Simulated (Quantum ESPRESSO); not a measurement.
## How field gradients follow strain in Cs$_{2}$LiSbBr$_{6}$ (Fm-3m)

```
Cs2LiBr6Sb
1.0
    0.00000     5.62939     5.62939
    5.62939     0.00000     5.62939
    5.62939     5.62939     0.00000
Cs Li Sb Br
2 1 1 6
Direct
  0.75000   0.75000   0.75000
  0.25000   0.25000   0.25000
  0.50000   0.50000   0.50000
  0.00000   0.00000   0.00000
  0.74886   0.25114   0.25114
  0.25114   0.74886   0.74886
  0.25114   0.74886   0.25114
  0.74886   0.25114   0.74886
  0.25114   0.25114   0.74886
  0.74886   0.74886   0.25114
```
The cell was made here from a computed Materials Project entry: atoms relaxed in the unchanged cell (PBE without dispersion, pw.x of a modified build of Quantum ESPRESSO, symmetry kept). The parent is Cs2LiSbBr6 in Fm-3m; whether this form has been observed was not checked. Stability against distortions was not tested.

The last row's change in full: strained by +2 % along the cube axis and by -1 % across it, atoms relaxed (PBE, pw.x of Quantum ESPRESSO); the other rows go along the same path.

Method: field gradients by a PBE PAW density (pw.x of Quantum ESPRESSO, JTH datasets) with the all-electron reconstruction of Petrilli and co-workers, 20 Ha, k-mesh 4×4×4 through Γ. Values are those of the named site's first atom. Cores are frozen. Against all-electron runs on small test molecules, this scheme's |Vzz| missed by +6 % on Li, −5 % on Br. Cs, Sb had no test against all-electron runs. Spin–orbit coupling is left out, a limit on Cs, Sb.

Unchanged cell: Vzz Cs (a.u.) = 0.000, Vzz Li (a.u.) = 0.000, Vzz Sb (a.u.) = 0.000, Vzz Br1 (a.u.) = 2.730, Vzz Br2 (a.u.) = 2.730.

Task: How do these values move along the path (axial strain (%): -2, +2)?

Result: 
```csv
axial strain (%),Vzz Cs (a.u.),Vzz Li (a.u.),Vzz Sb (a.u.),Vzz Br1 (a.u.),Vzz Br2 (a.u.)
-2,-0.006,-0.005,0.077,2.705,2.756
0,0.000,0.000,0.000,2.730,2.730
+2,0.012,0.004,-0.055,2.743,2.686
```

As single numbers, gradients under 0.02 a.u. lie near what cutoff and mesh leave (some 0.003 a.u. in our sweeps); these rows share cutoff and mesh counts, so their differences are steadier.
